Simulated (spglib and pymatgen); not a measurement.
An unreduced description of a crystal follows.

```
TlCu7S4
1.0
    0.00898    -7.18561     7.19945
    7.63891     7.17834     7.19945
    1.89547     7.18197     0.00000
Cu S Tl
7 4 1
Direct
  0.85721   0.21564   0.10372
  0.06291   0.87834   0.19832
  0.34261   0.15144   0.01792
  0.19711   0.49194   0.66202
  0.40111   0.84284   0.34402
  0.43551   0.54844   0.62372
  0.95171   0.26004   0.74662
  0.62861   0.30334   0.52142
  0.83041   0.43914   0.97902
  0.64231   0.15024   0.21792
  0.73621   0.66484   0.14092
  0.70591   0.89034   0.20292
```

Q: Determine the space group and list the independent atoms.

A: Triclinic, point group 1, Pearson symbol aP12; the primitive cell holds 12 atoms. Sites, in one of the equivalent choices of origin:

Space group P1 (No. 1); a = 3.839 Å, b = 7.428 Å, c = 7.447 Å, α = 86.29°, β = 75.18°, γ = 75.22°

| atom | site | symmetry | x | y | z |
|---|---|---|---|---|---|
| Tl | 1a | 1 | 0.2478 | 0.4934 | 0.4999 |
| Cu | 1a | 1 | 0.6175 | 0.1610 | 0.1154 |
| Cu | 1a | 1 | 0.9059 | 0.8427 | 0.8876 |
| Cu | 1a | 1 | 0.2358 | 0.1198 | 0.8449 |
| Cu | 1a | 1 | 0.2003 | 0.8918 | 0.1476 |
| Cu | 1a | 1 | 0.5731 | 0.5682 | 0.9765 |
| Cu | 1a | 1 | 0.8494 | 0.0629 | 0.5927 |
| Cu | 1a | 1 | 0.5089 | 0.9328 | 0.3977 |
| S | 1a | 1 | 0.7966 | 0.6938 | 0.1732 |
| S | 1a | 1 | 0.6608 | 0.3022 | 0.8356 |
| S | 1a | 1 | 0.0223 | 0.1756 | 0.3047 |
| S | 1a | 1 | 0.5077 | 0.8319 | 0.6962 |

Coordinates from mp-1100995 of the Materials Project (computed, not measured). By spglib and pymatgen, symprec 0.01 Å.
